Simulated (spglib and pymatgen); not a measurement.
Space group C2/c (No. 15); a = 15.397 Å, b = 5.382 Å, c = 15.324 Å, α = γ = 90.00°, β = 90.30°

| atom | site | symmetry | x | y | z |
|---|---|---|---|---|---|
| Hf | 8f | 1 | 0.0830 | 0.0384 | 0.1920 |
| Hf | 8f | 1 | 0.0579 | 0.4808 | 0.3333 |
| Hf | 8f | 1 | 0.2392 | 0.2889 | 0.4052 |
| Hf | 8f | 1 | 0.1551 | 0.2762 | 0.0106 |
| Hf | 8f | 1 | 0.0494 | 0.2473 | 0.5166 |
| Hf | 8f | 1 | 0.2662 | 0.2635 | 0.1986 |
| As | 8f | 1 | 0.3779 | 0.0430 | 0.3325 |
| As | 8f | 1 | 0.0841 | 0.0219 | 0.8717 |

Primitive lattice vectors (Å):
```
 7.6984  -2.6909   0.0000
 7.6984   2.6909   0.0000
-0.0791   0.0000  15.3234
```

### Question
Give the reciprocal lattice vectors (with 2π) and the volume of the Brillouin zone.

### Answer
rows in 1/Å:
```
 0.4081  -1.1675   0.0021
 0.4081   1.1675   0.0021
 0.0000   0.0000   0.4100
```

Zone volume 0.3907 Å⁻³.

### Question
How many irreducible k-points remain of a Γ-centred 6×6×2 mesh, with time reversal?

### Answer
26 of 72.

Coordinates from mp-582067 of the Materials Project (computed, not measured). By spglib and pymatgen, symprec 0.01 Å.
